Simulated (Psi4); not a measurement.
HBN, charge +1, singlet, geometry from GFN2-xTB (a state made from the parent by changing its charge). Base run: Psi4 1.11 with MP2/6-31G**.

Psi4 was given this input:
```
memory 2 GB

molecule {
1 1
  B    -0.00000000   -0.00000000   -0.83000419
  N     0.00000000    0.00000000    0.39090477
  H     0.00000000    0.00000000    1.41368758
}

set basis 6-31g**
set freeze_core true

energy('mp2')
print_variables()
```

Each row names what was changed in the base input (with any setting that the change needs).

```tsv
change	basis functions	E (Eh)	MP2 correlation (Eh)
base	35	-79.45244	-0.23433
basis = 3-21G	20	-78.95083	-0.17061
basis = def2-SV(P)	30	-79.37998	-0.22698
basis = def2-SVP	33	-79.39192	-0.23175
basis = pcseg-1	33	-79.42861	-0.23338
basis = 6-31+G*	40	-79.44624	-0.23115
basis = 6-311G**	42	-79.47926	-0.24360
basis = def2-SVPD	48	-79.40116	-0.23897
basis = aug-cc-pVDZ	55	-79.46159	-0.23657
basis = aug-pcseg-1	55	-79.43701	-0.23935
basis = aug-cc-pVTZ	115	-79.52384	-0.28043
basis = cc-pVQZ	140	-79.54385	-0.29519
basis = def2-QZVP	144	-79.54377	-0.29440
```

Totals compare only among sets that treat the same electrons; sets with core potentials leave the core out.
